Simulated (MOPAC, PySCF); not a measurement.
C9H6BNS, SMILES `c12ccc(cc2cc(B)s1)C#N`, neutral singlet in the gas phase. 

Cartesian coordinates (Å):
```xyz
18

B      3.9384    -0.0386     0.1789
C      2.4116    -0.0661     0.2541
C      1.5046     0.2274    -0.7518
C      0.1395     0.1066    -0.3593
C     -1.0270     0.3263    -1.1178
C     -2.2756     0.1450    -0.5188
C     -3.4695     0.3643    -1.2761
N     -4.4435     0.5428    -1.8910
C     -2.3756    -0.2576     0.8437
C     -1.2398    -0.4782     1.6052
C      0.0189    -0.2971     1.0071
S      1.5715    -0.5076     1.7381
H      4.6137    -0.3197     1.1384
H      4.4569     0.2709    -0.8666
H      1.8249     0.5242    -1.7537
H     -0.9579     0.6353    -2.1638
H     -3.3669    -0.3909     1.2831
H     -1.3243    -0.7871     2.6501
```
Charge 0, multiplicity 1.

All levels are single points at this geometry (r2SCAN-D4/def2-SVP); Pople sets use spherical d functions. Orbital energies aren't observables, and empty levels follow the basis.

M06-2X/6-31G* in PySCF gives dipole (D) = 3.01.

Problem. Estimate the dipole (D) from each of these levels: PBE-D3(BJ)/def2-TZVP in PySCF; r2SCAN-D4/def2-TZVP in PySCF; B3LYP/3-21G in PySCF; B3LYP/6-31G* in PySCF; B3LYP/LANL2DZ in PySCF; BP86/6-31G* in PySCF; PBE/6-31G* in PySCF; SVWN5/6-31G* in PySCF; HF/3-21G in PySCF; HF/6-31G* in PySCF; HF/STO-3G in PySCF; PM6 in MOPAC.

Solution. 
| level | dipole (D) |
|---|---|
| PBE-D3(BJ)/def2-TZVP in PySCF | 2.98 |
| r2SCAN-D4/def2-TZVP in PySCF | 3.13 |
| B3LYP/3-21G in PySCF | 2.21 |
| B3LYP/6-31G* in PySCF | 2.80 |
| B3LYP/LANL2DZ in PySCF | 2.72 |
| BP86/6-31G* in PySCF | 2.65 |
| PBE/6-31G* in PySCF | 2.61 |
| SVWN5/6-31G* in PySCF | 2.66 |
| HF/3-21G in PySCF | 2.56 |
| HF/6-31G* in PySCF | 3.20 |
| HF/STO-3G in PySCF | 2.95 |
| PM6 in MOPAC | 3.27 |
